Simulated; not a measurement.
Species: AuH (charge 0, singlet). SMILES: [AuH]
Structure (B3LYP-D3(BJ)/def2-TZVP minimum search):
```xyz
2

Au     0.0000     0.0000    -0.0193
H      0.0000     0.0000     1.5273
```
Charge 0, spin multiplicity 1.

Property: vertical ionisation energy (to the doublet state of charge +1; each state is the SCF solution reached for its spin; for the singlet T1 is 0.032), in eV. Correlated levels leave the core frozen unless marked. Open shells are spin-unrestricted. No spin-orbit coupling. Frozen are the shells of the preceding noble gas and the d and f shells that filled before the atom's block. Past Kr the def2 sets carry scalar-relativistic core potentials. CBS marks a two-point X^-3 extrapolation of the correlation energy; Hartree-Fock from the larger set.

```json
[
 {"level": "B3LYP/def2-TZVPD", "program": "unnamed code", "vertical ionisation energy (eV)": "10.25", "minus last row": "0.04"},
 {"level": "PBE0/def2-TZVPD", "program": "unnamed code", "vertical ionisation energy (eV)": "10.08", "minus last row": "-0.13"},
 {"level": "CAM-B3LYP/def2-TZVPD", "program": "unnamed code", "vertical ionisation energy (eV)": "10.12", "minus last row": "-0.09"},
 {"level": "CCSD/def2-SVPD", "program": "unnamed code", "vertical ionisation energy (eV)": "9.90", "minus last row": "-0.31"},
 {"level": "CCSD/def2-QZVPPD", "program": "unnamed code", "vertical ionisation energy (eV)": "10.03", "minus last row": "-0.18"},
 {"level": "CCSD(T)/def2-TZVPPD", "program": "unnamed code", "vertical ionisation energy (eV)": "10.10", "minus last row": "-0.11"},
 {"level": "CCSD(T)/CBS(def2-TZVPPD,def2-QZVPPD)", "program": "unnamed code", "vertical ionisation energy (eV)": "10.21", "minus last row": "0.00"}
]
```
